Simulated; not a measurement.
An input for the program (SiO2 (P4_32_12)):

```yaml
crystal:
  lattice:
    - [4.9329, 0.0, 0.0]
    - [0.0, 4.9329, 0.0]
    - [0.0, 0.0, 6.4645]
  atoms:
    - { symbol: Si, position: [0.817705, 0.817705, 0.5] }
    - { symbol: Si, position: [0.682295, 0.317705, 0.25] }
    - { symbol: Si, position: [0.182295, 0.182295, 0.0] }
    - { symbol: Si, position: [0.317705, 0.682295, 0.75] }
    - { symbol: O, position: [0.26834, 0.36457, 0.80193] }
    - { symbol: O, position: [0.13543, 0.76834, 0.55193] }
    - { symbol: O, position: [0.73166, 0.63543, 0.30193] }
    - { symbol: O, position: [0.86457, 0.23166, 0.05193] }
    - { symbol: O, position: [0.76834, 0.13543, 0.44807] }
    - { symbol: O, position: [0.63543, 0.73166, 0.69807] }
    - { symbol: O, position: [0.23166, 0.86457, 0.94807] }
    - { symbol: O, position: [0.36457, 0.26834, 0.19807] }
kpoints:
  mp_grid: { grid: [4, 4, 4] }
hamiltonian:
  xc: lda
  pseudopotentials: { kind: paw, paw: { folder: soft_1 }, xc_functional: pbe }
scf:
  occupations: { method: fixed }
gw:
  n_empty_bands: 107
  ecut_chi: 110
  qp_bands: [v1, c1]
  qp_kpoints: []
  bse:
    transition_bands: [v4, c2]
    qp_source: scissors
    spin: singlet
    broadening: 0.1
    e_max: 11
    de: 0.1
    n_excitons: 8
    scissors: 3.15
```

```sh
dft run input.yaml --threads 3 --pin off --max-ram 92160MiB --backend cuda --events-out ev --progress --plain --runs-dir out --devices 1 --max-vram 13GiB
```

How long will it take on 1 × NVIDIA H100 80GB HBM3 (shared by 6 runs) with 3 threads of AMD EPYC 7R13 (Zen 3), shared host, and how much memory?

It took 20 s; on shared hardware allow 9.8 s to 39 s. Peak host memory was 1.4 GiB. The sizes that set the cost: 3097 plane waves a state, 18 irreducible k points, 139 bands summed, 403 plane waves in the screening, 524 rows in the electron-hole matrix and 8 SCF cycles.

The matrix is small, so building the kernel's matrix elements and any screening outweighs its diagonalisation.

[Paths, hosts, dates, memory and timing lines, banners, echoed tables and standing remarks are left out of the program output.]

[Logs are printed without paths, hosts, clocks, repeated set-up lines and the standing remarks that a program may print on its own settings, such as how far it seeks lower states.]

[Runs of the session that timed out or met a known fault of the program may be left out.]

[Cells called generated may have been cut or substituted from an entry of the Crystallography Open Database or the Materials Project.]

[Hosts, paths, dates, database ids (printed as entryN), source tags and the programs' standing remarks are cut or masked in the printed files.]
